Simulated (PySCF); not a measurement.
Gas-phase reaction: 3 SiO + 3 H2 ⇌ (H2SiO)3

Energies from PySCF (xtb for GFN2), thermal terms from the rigid-rotor harmonic-oscillator model, ideal gas at 1 bar. † marks an energy on the PBE0/def2-TZVP geometry and frequencies; other levels use their own. CCSD(T) freezes the core. All species are closed-shell singlets. (H2SiO)3: computed as isolated molecules; such fragments, hydroxides, amides, oligomers or adducts are transient or little studied in the gas. CCSD(T) isn't extrapolated to the basis-set limit. The harmonic model lacks anharmonicity and excited electronic states, which grow with temperature; levels with a mode under 35 cm⁻¹ are left out. Soft modes under 120 cm⁻¹ make the harmonic entropy rough for (H2SiO)3. Warning, large T1 diagnostic: SiO (CCSD(T)/def2-SVP†).

```json
[
 {"level": "BLYP/def2-TZVP†", "ΔE electronic, kJ": "-780", "ΔH°(298 K), kJ": "-732", "ΔS°(298 K), J/K": "-674", "ΔG°(1400 K), kJ": "216"},
 {"level": "CCSD(T)/def2-SVP†", "ΔE electronic, kJ": "-888", "ΔH°(298 K), kJ": "-840", "ΔS°(298 K), J/K": "-674", "ΔG°(1400 K), kJ": "108"},
 {"level": "GFN2-xTB", "ΔE electronic, kJ": "-1067", "ΔH°(298 K), kJ": "-1017", "ΔS°(298 K), J/K": "-671", "ΔG°(1400 K), kJ": "-85"},
 {"level": "HF/def2-TZVP†", "ΔE electronic, kJ": "-1100", "ΔH°(298 K), kJ": "-1052", "ΔS°(298 K), J/K": "-674", "ΔG°(1400 K), kJ": "-104"},
 {"level": "M06-2X/def2-TZVP†", "ΔE electronic, kJ": "-1013", "ΔH°(298 K), kJ": "-965", "ΔS°(298 K), J/K": "-674", "ΔG°(1400 K), kJ": "-17"},
 {"level": "PBE/def2-SVP", "ΔE electronic, kJ": "-902", "ΔH°(298 K), kJ": "-856", "ΔS°(298 K), J/K": "-666", "ΔG°(1400 K), kJ": "77"},
 {"level": "PBE/def2-TZVP†", "ΔE electronic, kJ": "-886", "ΔH°(298 K), kJ": "-838", "ΔS°(298 K), J/K": "-674", "ΔG°(1400 K), kJ": "110"},
 {"level": "PBE0/def2-TZVP", "ΔE electronic, kJ": "-1008", "ΔH°(298 K), kJ": "-960", "ΔS°(298 K), J/K": "-674", "ΔG°(1400 K), kJ": "-12"},
 {"level": "r2SCAN/def2-TZVP†", "ΔE electronic, kJ": "-1014", "ΔH°(298 K), kJ": "-966", "ΔS°(298 K), J/K": "-674", "ΔG°(1400 K), kJ": "-18"},
 {"level": "LDA/def2-TZVP†", "ΔE electronic, kJ": "-1074", "ΔH°(298 K), kJ": "-1026", "ΔS°(298 K), J/K": "-674", "ΔG°(1400 K), kJ": "-78"}
]
```
ΔH° is lowest at HF/def2-TZVP† and highest at BLYP/def2-TZVP†. No reference value is set beside these.
